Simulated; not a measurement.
System: C2H2Cl2, charge 0, singlet. C2H2Cl2 (SMILES ClC(=C)Cl).
B3LYP-D3(BJ)/def2-TZVP minimum from the program:
```xyz
6

C     -1.7321    -0.0381     0.2072
C     -0.4194    -0.0092     0.0502
Cl     0.5580    -1.4386     0.0439
Cl     0.4690     1.4611    -0.1668
H     -2.3035     0.8781     0.2047
H     -2.2465    -0.9781     0.3396
```
Charge 0, spin multiplicity 1.

Total energies in hartree. UHF or UKS for unpaired electrons; spin-orbit terms are left out. Cores are frozen in correlated methods. No relativity. For partners of very few electrons the exact lower level stands in for a higher one. The restricted determinant of C2H2Cl2 (C=C(Cl)Cl, singlet) is unstable towards broken spin symmetry in at least one set run.

```csv
species,HF/cc-pV(T+d)Z,CCSD(T)/cc-pV(T+d)Z,HF/cc-pV(Q+d)Z,CCSD(T)/cc-pV(Q+d)Z,CCSD(T)/cc-pV(D+d)Z,CCSDT(Q)/cc-pV(D+d)Z
1: C2H2Cl2 (SMILES C=C(Cl)Cl),-995.93250,-996.70902,-995.94473,-996.77846,-996.48412,-996.48651
2: C (triplet),-37.69157,-37.78076,-37.69331,-37.78654,-37.76038,-37.76071
3: Cl (doublet),-459.48556,-459.67356,-459.48916,-459.69449,-459.60403,-459.60445
4: H (doublet),-0.49981,-0.49981,-0.49995,-0.49995,-0.49928,-0.49928
```

**Question.** Work out the enthalpy of formation at 298 K (by atomisation, with harmonic B3LYP-D3(BJ) thermal terms and the atoms' measured values of the G2/97 table; no spin-orbit terms) in kJ/mol: take Hartree-Fock from cc-pV(Q+d)Z, extrapolate the CCSD(T) correlation energy as X^-3 (X = 3, 4), and add CCSDT(Q) - CCSD(T) in cc-pV(D+d)Z. The further terms named in the bracket sum to +0.82871 hartree. 1 hartree = 2625.5 kJ/mol.

**Answer.** 
Species 1: correlation (64·(-0.83373) - 27·(-0.77652))/37 = -0.87548; step -0.00239; E1 = -995.94473 + (-0.87548) + (-0.00239) = -996.82260
Species 2: correlation (64·(-0.09323) - 27·(-0.08919))/37 = -0.09618; step -0.00033; E2 = -37.69331 + (-0.09618) + (-0.00033) = -37.78982
Species 3: correlation (64·(-0.20533) - 27·(-0.18800))/37 = -0.21798; step -0.00042; E3 = -459.48916 + (-0.21798) + (-0.00042) = -459.70756
Species 4: correlation (64·(0.00000) - 27·(0.00000))/37 = 0.00000; step +0.00000; E4 = -0.49995 + (0.00000) + (+0.00000) = -0.49995
+1·E1 -2·E2 -2·E3 -2·E4 +0.82871 = 0.00077 hartree = 2.0 kJ/mol. Measured: 0.7 kcal/mol, 2.8 kJ/mol (CRC Handbook, as tabulated in the package chemicals); atomic spin-orbit terms, which the calculations lack, would raise the computed values. The composite differs from it by -0.8 kJ/mol; core, relativistic and spin-orbit terms are not in it.
